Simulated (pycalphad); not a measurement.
An equivalent pycalphad script:

```python
from pycalphad import Database, equilibrium, calculate, variables as v
import numpy as np
db = Database('COST507.tdb')
comps = ['CU', 'AL', 'VA']
phases = ['ALCU_DELTA', 'ALCU_EPSILON', 'ALCU_ETA', 'ALCU_PRIME', 'ALCU_THETA', 'ALCU_ZETA', 'BCC_A2', 'FCC_A1', 'GAMMA_D83', 'GAMMA_H', 'LIQUID']
eq = equilibrium(db, comps, phases, {v.X('AL'): 0.0044, v.T: np.arange(1500, 499, -20), v.P: 101325, v.N: 1}, output=['HM', 'SM'])
```

CALPHAD calculation (pycalphad, COST 507 light-alloy database (1999)), 1 atm. The data set is of 1999 and partly superseded. Phase fractions are per mole of atoms. Diffusion is slow at the low end, where real alloys seldom reach equilibrium.

Results at three of the temperatures:

```
T = 1340.00 K, P = 101325 Pa, N = 1 mol of atoms
G = -70656 J/mol, H = 28381 J/mol, S = 73.91 J/(mol K)  (SER reference)
chemical potentials (J/mol): Cu -70043, Al -209465
phase             fraction      x(Cu)      x(Al)
FCC_A1              1.0000     0.9956     0.0044
```

```
T = 1220.00 K, P = 101325 Pa, N = 1 mol of atoms
G = -61952 J/mol, H = 24831 J/mol, S = 71.13 J/(mol K)  (SER reference)
chemical potentials (J/mol): Cu -61359, Al -196100
phase             fraction      x(Cu)      x(Al)
FCC_A1              1.0000     0.9956     0.0044
```

```
T = 760.00 K, P = 101325 Pa, N = 1 mol of atoms
G = -32115 J/mol, H = 11719 J/mol, S = 57.68 J/(mol K)  (SER reference)
chemical potentials (J/mol): Cu -31600, Al -148815
phase             fraction      x(Cu)      x(Al)
FCC_A1              1.0000     0.9956     0.0044
```

Changes of the phase set, refined by bisection:

| T (°C) | phases above | phases below |
|---|---|---|
| 1084.9 | LIQUID | FCC_A1 |

FCC_A1 is fcc.
